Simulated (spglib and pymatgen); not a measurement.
Space group Cmce (No. 64); a = 5.447 Å, b = 16.899 Å, c = 5.464 Å, α = β = γ = 90.00°

```tsv
atom	site	symmetry	x	y	z
Bi	8f	m..	0.0000	0.1734	0.4753
Mo	4a	2/m..	0.0000	0.0000	0.0000
O	8f	m..	0.0000	0.1097	0.0809
O	8e	.2.	0.2500	0.2511	0.2500
O	8e	.2.	0.2500	0.4798	0.2500
```

Question: With the formal charges Bi +3, Mo +6, O -2, give the electrostatic site potentials and the Ewald energy per formula unit.

Answer: Ewald energy -411.42 eV per Bi2MoO6 (-39696 kJ/mol). Potentials: Bi (8f) -33.30 V, Mo (4a) -56.26 V, O (8f) 24.41 V, O (8e at 0.250, 0.251, 0.250) 14.25 V, O (8e at 0.250, 0.480, 0.250) 32.71 V (zero of potential: the cell average). This is the point-charge term alone, without repulsion, polarisation or covalency.

Coordinates from mp-555658 of the Materials Project (computed, not measured). Analysis: spglib and pymatgen, 0.01 Å.
